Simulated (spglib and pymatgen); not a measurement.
Simulated powder pattern, Cu Kα, λ = 1.54184 Å (kinematic, ideal powder, no thermal factors, no anomalous dispersion; the 14 strongest lines at most, above 1 %, up to 2θ = 90°):

| 2θ (°) | I/Imax (%) |
|---|---|
| 18.72 | 100 |
| 20.92 | 8.3 |
| 25.87 | 92 |
| 26.15 | 27 |
| 29.51 | 18 |
| 35.39 | 25 |
| 39.29 | 14 |
| 41.85 | 14 |
| 42.59 | 7.4 |
| 46.21 | 9.5 |
| 50.05 | 22 |
| 50.50 | 8.2 |
| 55.94 | 8.0 |
| 61.24 | 8.3 |

Q: Pick the candidate that matches the pattern.
A. Li3BN2, P2₁/c (No. 14), a = 5.0948 Å, b = 7.0189 Å, c = 6.7002 Å, α = γ = 90.00°, β = 112.90°
B. Li3AlH6, R-3, hexagonal axes (No. 148), a = b = 7.9559 Å, c = 9.3891 Å, α = β = 90.00°, γ = 120.00°
C. LiBH4, Pnma (No. 62), a = 8.4914 Å, b = 4.3174 Å, c = 5.7110 Å, α = β = γ = 90.00°
D. Ca(BH4)2, P-4 (No. 81), a = b = 6.9926 Å, c = 4.3505 Å, α = β = γ = 90.00°

A: C, LiBH4, Pnma (No. 62), a = 8.4914 Å, b = 4.3174 Å, c = 5.7110 Å, α = β = γ = 90.00°

Other candidates: Li3BN2, DFT-relaxed, Materials Project mp-5001; Ca(BH4)2, DFT-relaxed, Materials Project mp-1191012; Li3AlH6, DFT-relaxed, Materials Project mp-31096.

The structure is the DFT-relaxed one (GGA, GGA+U or r2SCAN) of Materials Project entry mp-1192133. Worked out with spglib and pymatgen to 0.01 Å.
